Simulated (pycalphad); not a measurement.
An equivalent pycalphad script:

```python
from pycalphad import Database, equilibrium, calculate, variables as v
import numpy as np
db = Database('COST507.tdb')
comps = ['ZR', 'AL', 'VA']
phases = ['AL2ZR', 'AL2ZR3', 'AL3ZR', 'AL3ZR2', 'AL3ZR5', 'AL4ZR5', 'ALZR', 'ALZR2', 'ALZR3', 'BCC_A2', 'FCC_A1', 'HCP_A3', 'LIQUID', 'OMEGA']
eq = equilibrium(db, comps, phases, {v.X('AL'): 0.0322, v.T: np.arange(2300, 499, -40), v.P: 101325, v.N: 1}, output=['HM', 'SM'])
```

CALPHAD calculation (pycalphad, COST 507 light-alloy database (1999)), 1 atm. The database dates from 1999; later assessments differ in places, in temperatures and in the compounds included. Amounts are mole fractions of atoms. Kinetics are ignored, which matters at the lower temperatures.

Results at three of the temperatures:

```
T = 2060.00 K, P = 101325 Pa, N = 1 mol of atoms
G = -151232 J/mol, H = 63305 J/mol, S = 104.14 J/(mol K)  (SER reference)
chemical potentials (J/mol): Zr -148806, Al -224159
phase             fraction      x(Zr)      x(Al)
BCC_A2              0.5758     0.9840     0.0160
LIQUID              0.4242     0.9459     0.0541
```

```
T = 1380.00 K, P = 101325 Pa, N = 1 mol of atoms
G = -87205 J/mol, H = 33496 J/mol, S = 87.46 J/(mol K)  (SER reference)
chemical potentials (J/mol): Zr -84875, Al -157241
phase             fraction      x(Zr)      x(Al)
BCC_A2              1.0000     0.9678     0.0322
```

```
T = 860.00 K, P = 101325 Pa, N = 1 mol of atoms
G = -46201 J/mol, H = 13315 J/mol, S = 69.20 J/(mol K)  (SER reference)
chemical potentials (J/mol): Zr -43599, Al -124403
phase             fraction      x(Zr)      x(Al)
HCP_A3              1.0000     0.9678     0.0322
```

Changes of the phase set, refined by bisection:

| T (°C) | phases above | phases below |
|---|---|---|
| 1814.5 | liquid | bcc + liquid |
| 1727.0 | bcc + liquid | bcc |
| 888.5 | bcc | bcc + hcp |
| 883.6 | bcc + hcp | hcp |
| 467.8 | hcp | ALZR3 + hcp |

Database names, with the compositions (at.%) that they take in these runs: ALZR3: Zr 75 Al 25. BCC_A2 is bcc; HCP_A3 is hcp.
